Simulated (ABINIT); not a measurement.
# A series of runs on RuSi (P2_13, 8 atoms in the cell)

```
CELL_PARAMETERS angstrom
      4.73196     0.00000     0.00000
      0.00000     4.73196     0.00000
      0.00000     0.00000     4.73196
ATOMIC_POSITIONS crystal
  Si 0.16200 0.33800 0.66200
  Si 0.66200 0.16200 0.33800
  Si 0.83800 0.83800 0.83800
  Si 0.33800 0.66200 0.16200
  Ru 0.87200 0.62800 0.37200
  Ru 0.37200 0.87200 0.62800
  Ru 0.12800 0.12800 0.12800
  Ru 0.62800 0.37200 0.87200
```

Base run A: PBE, norm-conserving pseudopotentials (PseudoDojo nc-sr-05 PBE standard) run with ABINIT, self-consistent single point.

Its settings: pseudos = [Si.upf, Ru.upf]; ecut = 42 Ha; occopt = 7; tsmear = 0.00183747 Ha; ngkpt = 3 3 3; nshiftk = 1; shiftk = 0 0 0; potentials = PseudoDojo nc-sr-05 PBE standard; nband = 51; kptopt = 1; nstep = 50; tolvrs = 1e-10.

The starting cell has typed, rounded lattice constants, without a prior relaxation at this level. Its lattice was rescaled by a random factor within 2.5 % of one. Another mesh or the band path of this cell gives a smaller gap, so this value is not converged in the mesh.

ΔF is the free energy per atom less that of run A. A dash stands where there is no value to compare (another energy zero or no entropy term, no result, no spin, no clean gap, or a mesh too coarse for one). 

| run | nline, nnsclo | ΔF (meV/atom) | pressure (GPa) | largest force (eV/Å) | gap on the mesh (eV) | iterations | ending |
|---|---|---|---|---|---|---|---|
| A | default, default | 0.00 | 1.06 | 0.181 | 0.411 | 11 | converged |
| B | 1, default | – | – | – | – | 50 | not converged |
| C | 2, default | 0.00 | 1.06 | 0.181 | 0.411 | 28 | converged |
| D | 3, default | 0.00 | 1.06 | 0.181 | 0.411 | 15 | converged |
| E | 6, default | 0.00 | 1.06 | 0.181 | 0.411 | 10 | converged |
| F | 8, default | 0.00 | 1.06 | 0.181 | 0.411 | 10 | converged |
| G | 12, default | 0.00 | 1.06 | 0.181 | 0.411 | 10 | converged |
| H | default, 2 | 0.00 | 1.06 | 0.181 | 0.411 | 10 | converged |
| I | default, 3 | 0.00 | 1.06 | 0.181 | 0.411 | 10 | converged |

Runs C, D, E, F, G, H, I reached the same state as A (within 1 meV/atom). Runs B gave no result. The fewest iterations to that state were 10 (E, F, G, H, I); the most were 28.
